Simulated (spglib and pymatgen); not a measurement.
Ca$_{5}$Ga$_{3}$: a form to analyse

An unreduced description of a crystal follows.

```yaml
crystal:
  lattice:
    - [0.00000, 0.00000, 14.88466]
    - [11.88948, -3.96316, -7.44233]
    - [-3.96316, 3.96316, 7.44233]
  atoms:
    - { symbol: Ca, position: [0.73159, 0.22955, 0.61279] }
    - { symbol: Ca, position: [0.90903, 0.08729, 0.82827] }
    - { symbol: Ca, position: [0.19641, 0.08729, 0.82827] }
    - { symbol: Ca, position: [0.26677, 0.37181, 0.39731] }
    - { symbol: Ca, position: [0.55415, 0.37181, 0.39731] }
    - { symbol: Ca, position: [0.05415, 0.72955, 0.75505] }
    - { symbol: Ca, position: [0.23159, 0.22955, 0.61279] }
    - { symbol: Ca, position: [0.40903, 0.72955, 0.47053] }
    - { symbol: Ca, position: [0.69641, 0.72955, 0.47053] }
    - { symbol: Ca, position: [0.76677, 0.72955, 0.75505] }
    - { symbol: Ga, position: [0.98159, 0.22955, 0.61279] }
    - { symbol: Ga, position: [0.84057, 0.51159, 0.67687] }
    - { symbol: Ga, position: [0.48159, 0.22955, 0.61279] }
    - { symbol: Ga, position: [0.62261, 0.94751, 0.54871] }
    - { symbol: Ga, position: [0.12261, 0.72955, 0.33075] }
    - { symbol: Ga, position: [0.34057, 0.72955, 0.89483] }
```

**Question.** Determine the space group and list the independent atoms.

**Answer.** Tetragonal, point group 4/mmm, Pearson symbol tI32; the primitive cell holds 16 atoms. Sites, in one of the equivalent choices of origin:

Space group I4/mcm (No. 140); a = b = 7.926 Å, c = 14.885 Å, α = β = γ = 90.00°

```
atom  site  symmetry       x       y       z
----  ----  --------  ------  ------  ------
Ca      4c     4/m..  0.0000  0.0000  0.0000
Ca     16l       ..m  0.3211  0.1789  0.1437
Ga      4a       422  0.0000  0.0000  0.2500
Ga      8h      m.2m  0.1090  0.3910  0.0000
```

The structure is the DFT-relaxed one (GGA, GGA+U or r2SCAN) of Materials Project entry mp-1189870. Worked out with spglib and pymatgen to 0.01 Å.
